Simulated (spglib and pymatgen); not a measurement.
# Ca₃MnN₃ in Cmcm

Space group Cmcm (No. 63); a = 8.3648 Å, b = 10.2210 Å, c = 5.0195 Å, α = 90.00°, β = 90.00°, γ = 90.00°

```
atom  site  symmetry       x       y       z
----  ----  --------  ------  ------  ------
Ca      8g       ..m  0.2877  0.3838  0.2500
Ca      4c       m2m  0.0000  0.6076  0.2500
Mn      4c       m2m  0.0000  0.1994  0.2500
N       8g       ..m  0.1925  0.1260  0.2500
N       4c       m2m  0.0000  0.3744  0.2500
```

The cell is strained by +3 % along [010]; perpendicular directions and fractional coordinates are kept.

### Question
What space group results, and how do the sites split?

### Answer
Orthorhombic, point group mmm (order 8, from 8), Pearson symbol oS28. (No energy is implied.) Sites in one of the equivalent settings:

Space group Cmcm (No. 63); a = 8.365 Å, b = 10.528 Å, c = 5.020 Å, α = β = γ = 90.00°

```json
[
 {"atom": "Ca", "site": "8g", "symmetry": "..m", "x": "0.2877", "y": "0.3838", "z": "0.2500"},
 {"atom": "Ca", "site": "4c", "symmetry": "m2m", "x": "0.0000", "y": "0.6076", "z": "0.2500"},
 {"atom": "Mn", "site": "4c", "symmetry": "m2m", "x": "0.0000", "y": "0.1994", "z": "0.2500"},
 {"atom": "N", "site": "8g", "symmetry": "..m", "x": "0.1925", "y": "0.1260", "z": "0.2500"},
 {"atom": "N", "site": "4c", "symmetry": "m2m", "x": "0.0000", "y": "0.3744", "z": "0.2500"}
]
```

Coordinates from mp-14763 of the Materials Project (computed, not measured). (spglib and pymatgen; tolerance 0.01 Å.)
